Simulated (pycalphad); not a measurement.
Computed with pycalphad from the COST 507 light-alloy database (1999), at 1 atm. The database dates from 1999; later assessments differ in places, in temperatures and in the compounds included. Diffusion is slow at the low end, where real alloys seldom reach equilibrium.

Q: How does the equilibrium phase assembly of Cu-7.2Ni (at.%) change on cooling from 1677 °C to 227 °C?

A: 
```
T (°C)  phases above  phases below
------  ------------  ------------
1127.2        liquid  fcc + liquid
1112.8  fcc + liquid           fcc
```
Changes were sought between steps of 50 K, so a narrower field can be missed.
